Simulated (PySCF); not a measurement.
Gas-phase reaction: GaH + GaCl₃ → GaCl + GaHCl₂

Energies from PySCF (xtb for GFN2), thermal terms from the rigid-rotor harmonic-oscillator model, ideal gas at 1 bar. † marks an energy on the PBE0/def2-TZVP geometry and frequencies; other levels use their own. MP2 freezes the core. All species are closed-shell singlets. Ga: all electrons, no relativistic terms. GaH, GaHCl₂: computed as isolated molecules; such fragments, hydroxides, amides, oligomers or adducts are transient or little studied in the gas. MP2 isn't extrapolated to the basis-set limit; its ΔH°(298 K) is -91.5 kJ in def2-SVP and -101.7 kJ in def2-TZVPP. The harmonic model lacks anharmonicity and excited electronic states, which grow with temperature; levels with a mode under 35 cm⁻¹ are left out.

ΔH° and ΔS° at 298 K: GFN2-xTB -101 kJ, 11 J/K; HF/def2-TZVP† -94 kJ, 15 J/K; MP2/def2-SVP† -91 kJ, 15 J/K; MP2/def2-TZVPP† -102 kJ, 15 J/K; PBE/def2-SVP -111 kJ, 14 J/K; PBE0/def2-SVP† -106 kJ, 15 J/K.

**Question.** With the heat capacities included, give log10 K (1 bar) at 500, 600, 1000, 1200, 1400 K from GFN2-xTB, HF/def2-TZVP†, MP2/def2-SVP†, MP2/def2-TZVPP†, PBE/def2-SVP, PBE0/def2-SVP†.

**Answer.** 
```json
[
 {"T (K)": "500", "GFN2-xTB": "11.1", "HF/def2-TZVP†": "10.6", "MP2/def2-SVP†": "10.3", "MP2/def2-TZVPP†": "11.4", "PBE/def2-SVP": "12.3", "PBE0/def2-SVP†": "11.9"},
 {"T (K)": "600", "GFN2-xTB": "9.3", "HF/def2-TZVP†": "8.9", "MP2/def2-SVP†": "8.7", "MP2/def2-TZVPP†": "9.6", "PBE/def2-SVP": "10.3", "PBE0/def2-SVP†": "10.0"},
 {"T (K)": "1000", "GFN2-xTB": "5.7", "HF/def2-TZVP†": "5.6", "MP2/def2-SVP†": "5.5", "MP2/def2-TZVPP†": "6.0", "PBE/def2-SVP": "6.4", "PBE0/def2-SVP†": "6.2"},
 {"T (K)": "1200", "GFN2-xTB": "4.8", "HF/def2-TZVP†": "4.7", "MP2/def2-SVP†": "4.6", "MP2/def2-TZVPP†": "5.1", "PBE/def2-SVP": "5.4", "PBE0/def2-SVP†": "5.3"},
 {"T (K)": "1400", "GFN2-xTB": "4.1", "HF/def2-TZVP†": "4.1", "MP2/def2-SVP†": "4.1", "MP2/def2-TZVPP†": "4.4", "PBE/def2-SVP": "4.7", "PBE0/def2-SVP†": "4.6"}
]
```
